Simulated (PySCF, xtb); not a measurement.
GeHF₂Br, SMILES [F][GeH]([F])[Br].

Harmonic wavenumbers (cm⁻¹) from xtb 6.7.1 with GFN2-xTB at its own minimum, in rising order: 124, 148, 182, 304, 484, 496, 548, 566, 1962.

Q: What does PBE-D3(BJ)/def2-SVP in PySCF give at its own minimum? (The exact figures need the calculation; the answer reports its results.)

A: 149, 184, 237, 321, 671, 687, 703, 724, 2141. Paired by order, the mean absolute difference is 111 cm⁻¹ and the zero-point energies are 6.9 and 8.3 kcal/mol.
